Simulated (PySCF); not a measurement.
Isomers of CH5B3. Gas-phase values, no solvent. One relaxed conformer stands for each flexible species; it need not be the lowest. Strings in code marks are SMILES.

These are CAM-B3LYP-D3(BJ)/def2-TZVP (PySCF) values and carry that method's errors. All candidates: neutral, multiplicity 1. Delta-SCF ions had no search for a lower state. 

vertical ionisation energy (Delta-SCF): 9.11 eV
HOMO–LUMO gap: 7.13 eV
LUMO: -1.13 eV

Problem. Say which member has these values.
A) `BBB=C`
B) `BB1BC1`
C) `B=BBC`

Solution. A, `BBB=C`. The others give `B=BBC`: 8.14 eV, 4.63 eV, -2.65 eV; `BB1BC1`: 9.60 eV, 7.82 eV, -0.87 eV
